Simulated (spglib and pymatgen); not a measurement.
# Tb2Sn2O7: one structure

A powder of Tb2Sn2O7 is cubic.

Simulated powder pattern, Ag Kα, λ = 0.560885 Å (kinematic, ideal powder, no thermal factors, no anomalous dispersion; the 18 strongest lines at most, above 1 %, up to 2θ = 30°):

```csv
2θ (°),I/Imax (%)
5.34,1.6
10.70,100
12.36,35
13.47,3.2
16.07,1.3
17.51,54
20.56,52
21.49,12
24.86,8.7
27.13,22
27.85,17
```

What lattice and cell parameters give these lines?

With 1/d² = (h² + k² + l²)/a², the values of sin²θ stand in the ratios 3 : 12 : 16 : 19 : 27 : 32 : 44 : 48 : 64 : 76 : 80. Centring F, a = b = c = 10.422 Å, α = β = γ = 90.00°. Lines: 5.34° (111), 10.70° (222), 12.36° (400), 13.47° (331), 16.07° (511)+(333), 17.51° (440), 20.56° (622), 21.49° (444), 24.86° (800), 27.13° (662), 27.85° (840). The structure behind the pattern has space group Fd-3m, origin choice 1 (No. 227); the lines alone need not fix it.

Coordinates from mp-4991 of the Materials Project (computed, not measured). Worked out with spglib and pymatgen to 0.01 Å.
